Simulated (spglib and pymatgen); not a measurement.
Total pair distribution g(r) of the ideal crystal, all pairs weighted alike, broadened by a Gaussian of σ = 0.08 Å:

(r (Å), g(r)): (2.2, 0.00); (2.3, 0.05); (2.4, 0.47); (2.5, 1.68); (2.6, 2.73); (2.7, 1.84); (2.8, 0.51); (2.9, 0.59); (3.0, 0.90); (3.1, 1.34); (3.2, 3.06); (3.3, 4.21); (3.4, 2.45); (3.5, 0.92); (3.6, 0.88); (3.7, 0.63); (3.8, 0.14); (3.9, 0.01); (4.0, 0.00); (4.1, 0.04); (4.2, 0.12); (4.3, 0.17); (4.4, 0.60); (4.5, 1.29); (4.6, 1.65); (4.7, 1.31); (4.8, 0.89); (4.9, 0.91); (5.0, 0.85); (5.1, 0.57); (5.2, 0.90); (5.3, 1.43); (5.4, 1.40); (5.5, 1.10); (5.6, 0.93); (5.7, 1.53); (5.8, 2.40); (5.9, 1.82); (6.0, 0.93)

Task: Pick the candidate that matches the pair distribution.
A. Sc3Co, Pnma (No. 62), a = 12.9887 Å, b = 8.5595 Å, c = 5.8443 Å, α = β = γ = 90.00°
B. Mg5Sc, Amm2 (No. 38), a = 5.1617 Å, b = 3.2838 Å, c = 16.2533 Å, α = β = γ = 90.00°
C. Mg2Sc, Cmcm (No. 63), a = 3.2697 Å, b = 16.4742 Å, c = 5.1616 Å, α = β = γ = 90.00°
D. ScZn3, Fm-3m (No. 225), a = b = c = 6.3128 Å, α = β = γ = 90.00°

Result: A, Sc3Co, Pnma (No. 62), a = 12.9887 Å, b = 8.5595 Å, c = 5.8443 Å, α = β = γ = 90.00°

Other candidates: Mg5Sc, DFT-relaxed, Materials Project mp-1185829; Mg2Sc, DFT-relaxed, Materials Project mp-1185774; ScZn3, DFT-relaxed, Materials Project mp-973143.

Structure: Materials Project mp-27162, relaxed with DFT. Analysis: spglib and pymatgen, 0.01 Å.
